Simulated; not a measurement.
Some atoms of an NVE trajectory of composition LiAlF4, cell Li16Al16F64, first heated far above this temperature, then brought to it, held near 5 GPa [in the run: it was liquid; mean temperature 1250 K (target 1240 K); density 2.63 g/cm³, volume -11 % from the start cell's]; time step 1.5 fs, velocity Verlet. The numbers are results of PBE (plane waves, PAW), not measurements. On the run's last frame a denser k-mesh moved the forces by 0.001 eV/Å rms, the static pressure by -0.01 GPa and the free energy by 0 meV/atom, which is about how far such values are converged.

```tsv
atom	mass (u)	x y z (Å)	v (Å/fs)	F (eV/Å)
F49	18.998	5.70107 1.51590 9.04380	0.007398 -0.007984 -0.000257	-1.6620 0.0565 -0.3919
F50	18.998	7.58228 7.20643 6.85598	-0.002967 0.007066 -0.005494	1.1376 -0.5067 -1.6208
F52	18.998	7.02404 -0.53485 6.12066	-0.002072 -0.008055 -0.017757	1.1481 0.2752 -0.2219
F58	18.998	5.90682 14.02412 7.75852	0.006394 0.004263 -0.000129	-0.9727 1.0519 -0.4863
F68	18.998	4.37512 -1.40120 6.12208	0.000397 0.009088 0.008170	0.6759 -0.0100 0.6308
F83	18.998	4.73492 9.51785 -1.44024	-0.011603 -0.009187 0.020277	1.6294 0.8145 0.3201
F92	18.998	2.81658 2.13686 -2.13842	0.007782 0.006240 0.015221	-0.2175 -1.5137 -0.6718
F96	18.998	4.69663 4.72987 4.57406	-0.008763 -0.001710 -0.008994	-0.7135 0.6519 0.0725
```

Q: Give their positions one step later.

A: x' = x + vΔt + FΔt²/(2m), with 1 eV/(Å·u) = 0.0096485 Å/fs².
```tsv
atom	x' y' z' (Å)
F49	5.71122 1.50395 9.04319
F50	7.57847 7.21674 6.84681
F52	7.02159 -0.54678 6.09389
F58	5.91586 14.03111 7.75804
F68	4.37610 -1.38757 6.13469
F83	4.71844 9.50454 -1.40964
F92	2.82813 2.14536 -2.11598
F96	4.68308 4.72767 4.56061
```
